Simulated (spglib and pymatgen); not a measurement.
Film: PrSi2Ag, Cmcm (No. 63), a = 4.2825 Å, b = 17.4794 Å, c = 4.2575 Å, α = β = γ = 90.00°.

Substrate: CaF2, Fm-3m (No. 225), a = b = c = 5.5160 Å, α = β = γ = 90.00°; face (111).

**Question.** How well do low-index faces of PrSi2Ag match CaF2 (111)? Give a small common cell within about 3 % in length and 1 % in angle.

**Answer.** One answer among several that fit: lattice matching after Zur and McGill, cells up to 250 Å², about 3 % in length and 1 % in angle, strain as put on the film; geometry alone, chemistry at the interface ignored.

| film face | film meshes | substrate meshes | area (Å²) | side 1 (Å) | side 2 (Å) | angle (°) | strain 1 (%) | strain 2 (%) |
|---|---|---|---|---|---|---|---|---|
| (100) | none | – | – | – | – | – | – | – |
| (010) | none | – | – | – | – | – | – | – |
| (001) | 6 | 17 | 224.0 | 14.06 | 17.00 | 69.5 | +1.8 | -2.0 |
| (110) | none | – | – | – | – | – | – | – |

CaF2: Structure: Materials Project mp-2741, relaxed with DFT.

Coordinates from mp-1025554 of the Materials Project (computed, not measured). (spglib and pymatgen; tolerance 0.01 Å.)
